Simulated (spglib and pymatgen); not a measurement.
Space group P2₁/c (No. 14); a = 6.384 Å, b = 6.351 Å, c = 6.433 Å, α = γ = 90.00°, β = 114.76°

```tsv
atom	site	symmetry	x	y	z
Sb	4e	1	0.1553	0.3710	0.3663
As	4e	1	0.6522	0.1368	0.3251
Rh	4e	1	0.7152	0.4920	0.2060
```

Question: Expand the sites to the full conventional cell.

Answer: 12 atoms, in fractional coordinates:

```
atom       x       y       z
----  ------  ------  ------
Sb    0.1553  0.1290  0.8663
Sb    0.1553  0.3710  0.3663
Sb    0.8447  0.6290  0.6337
Sb    0.8447  0.8710  0.1337
As    0.3478  0.6368  0.1749
As    0.3478  0.8632  0.6749
As    0.6522  0.1368  0.3251
As    0.6522  0.3632  0.8251
Rh    0.2848  0.5080  0.7940
Rh    0.2848  0.9920  0.2940
Rh    0.7152  0.0080  0.7060
Rh    0.7152  0.4920  0.2060
```

Structure: Materials Project mp-1219478, relaxed with DFT. Analysis: spglib and pymatgen, 0.01 Å.
